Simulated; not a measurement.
Spectroscopic constants of NaH+, multiplicity 2 (lowest of 2S+1 = 2, 4 at CCSD(T)/def2-TZVPP on PBE0 minima; our sources give no spin for the ground state, which may be another).

Seven points along R, fitted to fifth degree in 1/R; most abundant isotopes. In def2 and cc sets the state is the lowest found near the PBE0 minimum, followed along R.

Correlated levels freeze the inner cores; with def2 sets outer-core shells near the valence are correlated too.

Run with an electronic-structure code (Gaussian orbitals).

Energies at CCSD(T)/def2-TZVPP:

| R (Å) | E (hartree) |
|---|---|
| 2.438629 | -162.33814084 |
| 2.504184 | -162.33829803 |
| 2.564494 | -162.33837141 |
| 2.632671 | -162.33838981 |
| 2.700847 | -162.33835549 |
| 2.779513 | -162.33826813 |
| 2.871289 | -162.33812286 |

Task: With a reduced mass of 0.9655 u, find the minimum, the force constant and the constants.

Result: A fifth-degree polynomial in 1/R puts the minimum at r_e = 2.6194 Å with force constant 5.20 N/m. Then ω_e = (1/2πc)√(k/μ) = 302 cm⁻¹ and B_e = h/(8π²cμr_e²) = 2.545 cm⁻¹; the cubic and quartic terms give α_e = 0.33 and ω_e x_e = 36 cm⁻¹.

The program is a quantum-chemistry and plane-wave code.
